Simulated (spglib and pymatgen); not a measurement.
# RbEu(SO4)2 structure problem

Space group C2/c (No. 15); a = 13.809 Å, b = 5.503 Å, c = 9.723 Å, α = 90.00°, β = 102.49°, γ = 90.00°

```csv
atom,site,symmetry,x,y,z
Rb,4d,-1,0.2500,0.2500,0.5000
Eu,4e,2,0.0000,0.1784,0.7500
S,8f,1,0.0876,0.2628,0.1126
O,8f,1,0.0192,0.1946,0.4078
O,8f,1,0.3935,0.0030,0.3168
O,8f,1,0.3831,0.2241,0.0263
O,8f,1,0.1453,0.0676,0.2017
```

Task: Which lines does a powder of this crystal give with Ag Kα radiation (λ = 0.560885 Å)?

Result: Simulated powder pattern, Ag Kα, λ = 0.560885 Å (kinematic, ideal powder, no thermal factors, no anomalous dispersion; the 30 strongest lines at most, above 1 %, up to 2θ = 30°):

| 2θ (°) | d (Å) | I/Imax (%) | hkl |
|---|---|---|---|
| 4.77 | 6.741 | 50 | (200) |
| 6.31 | 5.095 | 10 | (110) |
| 7.39 | 4.349 | 15 | (-2 0 2) |
| 7.40 | 4.344 | 24 | (111) |
| 9.09 | 3.538 | 57 | (202) |
| 9.30 | 3.461 | 100 | (-3 1 1) |
| 9.55 | 3.370 | 9.6 | (400) |
| 11.53 | 2.792 | 60 | (-1 1 3) |
| 11.70 | 2.752 | 21 | (020) |
| 12.41 | 2.595 | 6.5 | (113) |
| 13.36 | 2.412 | 8.2 | (221) |
| 13.57 | 2.373 | 8.2 | (004) |
| 13.85 | 2.325 | 11 | (-2 2 2) |
| 14.36 | 2.244 | 27 | (511) |
| 14.48 | 2.226 | 18 | (-6 0 2) |
| 14.82 | 2.174 | 9.3 | (-4 0 4) |
| 14.84 | 2.172 | 10 | (222) |
| 14.87 | 2.168 | 22 | (313) |
| 15.11 | 2.133 | 17 | (-5 1 3) |
| 15.12 | 2.131 | 11 | (420) |
| 15.58 | 2.069 | 8.2 | (-2 2 3) |
| 17.75 | 1.818 | 8.6 | (130)+(710) |
| 17.94 | 1.798 | 6.6 | (-3 1 5) |
| 18.62 | 1.733 | 13 | (115) |
| 18.92 | 1.706 | 6.8 | (-4 2 4) |
| 19.16 | 1.685 | 7.6 | (800) |
| 19.93 | 1.620 | 7.1 | (-2 0 6) |
| 21.97 | 1.472 | 7.3 | (-7 1 5) |
| 23.17 | 1.396 | 10 | (-2 2 6)+(532) |
| 23.34 | 1.387 | 7.0 | (911) |

The structure is the DFT-relaxed one (GGA, GGA+U or r2SCAN) of Materials Project entry mp-556821. (spglib and pymatgen; tolerance 0.01 Å.)
